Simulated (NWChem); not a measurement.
A series in which one site is exchanged, each optimised at PBE0/def2-SVP with NWChem, gas phase unless a solvent is named. All stand in one matching conformer (torsions within 35°), which need not be the lowest. For some, no frequency run checked for a minimum. def2 effective core potentials on In; no spin-orbit coupling.

A: [CH3][Al]([OH])[Cl] (CH4AlClO; site = Al)
B: CB(O)Cl (CH$_{4}$BClO; site = B)
C: [Cl][Ga]([OH])[CH3] (CH₄ClGaO; site = Ga)
D: [CH3][In]([OH])[Cl] (CH₄ClInO; site = In)

Q: Rank them by dipole (D), PBE0/def2-SVP, lowest first.

A: B (0.67), A (0.76), C (1.19), D (2.19)
